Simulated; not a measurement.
A self-consistent single point of HfNi (P1, 4 atoms in the cell) with the unnamed code

Method of the run: PBEsol, PAW files made with PBE (plane waves; the unnamed code).

Input as run:

Input for the unnamed code:
```yaml
crystal:
  lattice:
    - [1.600930, -4.916940, 0.000000]
    - [1.600930, 4.916940, 0.000000]
    - [0.000000, 0.000000, 4.034890]
  atoms:
    - { symbol: Hf, position: [0.859595, 0.139784, 0.745209] }
    - { symbol: Hf, position: [0.146081, 0.861980, 0.249175] }
    - { symbol: Ni, position: [0.576686, 0.408859, 0.755963] }
    - { symbol: Ni, position: [0.417639, 0.589377, 0.249653] }
kpoints:
  mp_grid: { grid: [6, 6, 5] }
hamiltonian:
  xc: pbesol
  pseudopotentials: { paw: { folder: ./paw }, kind: paw }
scf:
  occupations: { method: fermi_dirac, width: 0.1 eV }
output:
  forces: true
  eigenvalues: true
  stress: true
```

Log, with long lists cut:

```
WARN basis.ecutwfc = 420 eV, the default
WARN dft: RAYON_NUM_THREADS=1 ignored (pool sized by the plan → 1); use --threads N
Pseudopotentials: kind: paw
Pseudopotential: Hf, paw, valence charge 26
Pseudopotential: Ni, paw, valence charge 18
Crystal: 4 atoms, lattice volume = 63.523 Å³
Basis set: ecut = 420 eV, 1257 PW (Γ), exchange–correlation on 72×72×54 points (8 copies of the dense FFT grid, shifted against one another)
Bands: 53, of which v1, the nominal top of the filled ones, is band 44 counted from 1 (43 counted from 0)
Symmetry: 1 space group operations
Space group: P1 (ITA 1), of the structure as read, at distance tolerance 4.0e-5 Å
k-points: 92 of 180 (time reversal used)
PAW frozen core: Hf, regenerated for the run's functional, and the local potential with it
PAW frozen core: Ni, regenerated for the run's functional, and the local potential with it
Initial density: superposition of atomic densities (chi_scale 0.1, normalization cell, long waves kept (reshape's long-wave potential 0.00 eV rms))
Initial wavefunctions: pseudopotential atomic-orbital guess
Eigensolver: davidson
Functional: x = pbesol(κ = 0.804, μ = 0.12345679012345678), c = pbesol(β = 0.046)
SCF iter   1: F=—  HF=-42812.470873 eV  |F-HF|=—  |Δ(HF+E_count)|=         —  Δρ=2.87e-1  dr2=3.85e1  ethr=3.10e-3  ⟨swp⟩=5.9  Hψ=15180  notcnv=0  defer=10
all-band conjugate gradients solve this SCF's bands
preconditioner: auto → Kerker (q_TF=auto, 2.881 Å⁻¹)
SCF iter   2: F=—  HF=-42810.109880 eV  |F-HF|=—  |Δ(HF+E_count)|=    2.36e0  Δρ=1.08e-1  dr2=6.13e0  ethr=3.10e-3  ⟨swp⟩=2.3  Hψ=7532  notcnv=0  defer=40
SCF iter   3: F=—  HF=-42809.648657 eV  |F-HF|=—  |Δ(HF+E_count)|=   4.61e-1  Δρ=1.52e-2  dr2=1.78e-1  ethr=3.10e-3  ⟨swp⟩=2.0  Hψ=6340  notcnv=0  defer=41
SCF iter   4: F=—  HF=-42809.652368 eV  |F-HF|=—  |Δ(HF+E_count)|=   3.71e-3  Δρ=4.38e-3  dr2=6.55e-3  ethr=2.02e-4  ⟨swp⟩=2.0  Hψ=7236  notcnv=0  defer=65
SCF iter   5: F=—  HF=-42809.653064 eV  |F-HF|=—  |Δ(HF+E_count)|=   6.96e-4  Δρ=9.80e-4  dr2=6.33e-4  ethr=7.45e-6  ⟨swp⟩=2.2  Hψ=8286  notcnv=0  defer=65
SCF iter   6: F=—  HF=-42809.652305 eV  |F-HF|=—  |Δ(HF+E_count)|=   7.59e-4  Δρ=7.39e-4  dr2=2.42e-4  ethr=7.19e-7  ⟨swp⟩=3.1  Hψ=9608  notcnv=0  defer=65
SCF iter   7: F=—  HF=-42809.652275 eV  |F-HF|=—  |Δ(HF+E_count)|=   2.99e-5  Δρ=2.87e-4  dr2=4.96e-5  ethr=2.75e-7  ⟨swp⟩=2.4  Hψ=8129  notcnv=0  defer=65
SCF iter   8: F=—  HF=-42809.652307 eV  |F-HF|=—  |Δ(HF+E_count)|=   3.16e-5  Δρ=5.69e-5  dr2=1.60e-6  ethr=5.64e-8  ⟨swp⟩=2.1  Hψ=7476  notcnv=0  defer=65
SCF iter   9: F=—  HF=-42809.652307 eV  |F-HF|=—  |Δ(HF+E_count)|=   5.41e-7  Δρ=2.12e-5  dr2=2.63e-7  ethr=1.82e-9  ⟨swp⟩=2.5  Hψ=9113  notcnv=0  defer=65
SCF iter  10: F=-42809.652307 eV  HF=-42809.652307 eV  |F-HF|=5.95e-8  |Δ(HF+E_count)|=   1.34e-7  Δρ=1.03e-5  dr2=4.32e-8  ethr=1.14e-10  ⟨swp⟩=11.9  Hψ=28425  notcnv=0
SCF 1 converged in 10 iterations: F = -42809.652307 eV  dr2 = 4.32e-8
SCF converged after 10 iterations
Free energy (F): -42809.652307 eV
Harris-Foulkes:  -42809.652307 eV  (|F-HF|=5.95e-8)
Internal energy: -42809.568373 eV  (E = F + TS)
E sigma→0 (E₀):  -42809.610340 eV
Entropy (-TS):   -0.083934 eV (-20.983 meV/atom)
Fermi energy:    18.885615 eV
--- Per-component energies (eV) ---
  E_band       = -532.342113
  E_kinetic    = 1501.838479
  E_local      = -17941.917797  (includes V_loc(G=0)·N_el)
  E_nonlocal   = -100.761841
  E_hartree    = 9064.147718
  E_xc         = -755.439506
  E_vxc        = -802.434404  (∫ρ·V_xc dr)
  E_paw        = -18395.496687  (= ΣΔE_a)
  E_vpaw       = -1317.374887  (= ΣTr[D̂ρ^β])
  E_aug_tail   = 0.001910  (compensation charges beyond the density's cutoff)
  E_ewald      = -16184.837339
  E_core_change = 2.896691  (= ΣΔE_core)
  E_smearing   = -0.083934  (= −TS)
  E_closure    = 0.000000  (closes the sum)
  Σ components = -42809.652307   (vs F -42809.652307, Δ=0.00e0)
--- Forces (eV/Å), atoms counted from 1 ---
  atom   1  Hf     0.01305692    -0.07308832     0.15395350
  atom   2  Hf    -0.13877732     0.23163074     0.08120797
  atom   3  Ni     0.18718500     0.10754578    -0.21632907
  atom   4  Ni    -0.06146195    -0.26607520    -0.01883173
  max |Σ_I F_I| component: 1.30e-5 eV/Å
--- Stress (GPa, compression-positive) ---
       -1.067746       0.015425      -0.027908
        0.015424      -2.946900       0.018235
       -0.027908       0.018235      -1.336405
  P = ⅓ Tr σ = -1.7837 GPa (-17.837 kbar)
  The stress holds the Pulay correction. Without it, at fixed plane waves, as pw.x and ABINIT print it: P = -1.8507 GPa
--- Band table (eV; the first three rows and the last of 92) ---
  k-point 0: bands = ["-84.3563", "-84.3466", "-44.9535", "-44.9148", "-44.8841", "-44.8619", "-44.8592", "-44.8536", "-42.9574", "-42.9272", "-11.7396", "-11.7106", "-11.5027", "-11.4488", "-11.4326", "-11.3858", "7.0951", "7.1011", "7.1128", [...]
  k-point 1: bands = ["-84.3559", "-84.3469", "-44.9527", "-44.9218", "-44.8795", "-44.8618", "-44.8594", "-44.8540", "-42.9538", "-42.9280", "-11.7143", "-11.7106", "-11.5353", "-11.4570", "-11.4439", "-11.3923", "7.0945", "7.0964", "7.1142", [...]
  k-point 2: bands = ["-84.3554", "-84.3474", "-44.9491", "-44.9336", "-44.8724", "-44.8632", "-44.8592", "-44.8550", "-42.9469", "-42.9304", "-11.6971", "-11.6712", "-11.5784", "-11.5212", "-11.4311", "-11.4075", "7.0909", "7.0929", "7.1155", [...]
  k-point 91: bands = ["-84.3554", "-84.3474", "-44.9498", "-44.9345", "-44.8722", "-44.8636", "-44.8592", "-44.8550", "-42.9446", "-42.9301", "-11.7865", "-11.7726", "-11.4601", "-11.4570", "-11.4347", "-11.4029", "7.0940", "7.0965", "7.1135", [...]
```

The run converged in 10 iterations.

The starting cell comes from a database of computed structures (which also holds hypothetical and non-ambient phases and stackings), without a prior relaxation at this level. Its atoms were displaced at random from the sites of space group no. 63. Spin-orbit coupling is off. Spin polarisation is off. The unnamed code's pressure includes its estimate of the finite-basis (Pulay) stress.
